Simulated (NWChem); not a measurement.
Isomers of C$_{2}$H$_{5}$ClOSi, each optimised at B3LYP/6-31G* with NWChem, gas phase unless a solvent is named. Flexible species stand in one conformer each, which need not be the lowest. Pople sets run with spherical d functions. Relative energies count from the lowest isomer at each level and are electronic, without zero-point energy, on those geometries.

A: Cl[SiH]1COC1
B: Cl[SiH2]C(=O)C
C: Cl[Si@@H]1CCO1
D: C=C(Cl)[SiH2]O

```tsv
quantity	A	B	C	D
relative energy, B3LYP/6-31G* (kcal/mol)	39.0	18.1	0.0	33.5
relative energy, B3LYP/def2-TZVP (kcal/mol)	40.8	20.3	0.0	27.5
relative energy, CAM-B3LYP/def2-TZVP (kcal/mol)	42.0	23.1	0.0	30.0
relative energy, PW6B95/def2-TZVP (kcal/mol)	41.4	24.5	0.0	31.8
SMD solvation free energy in water, B3LYP/6-31G* (kcal/mol)	-2.0	-1.7	?	-3.2
```

**Question.** Some entries are withheld; supply them.

**Answer.** 
- SMD solvation free energy in water, B3LYP/6-31G* (kcal/mol), C: -3.0
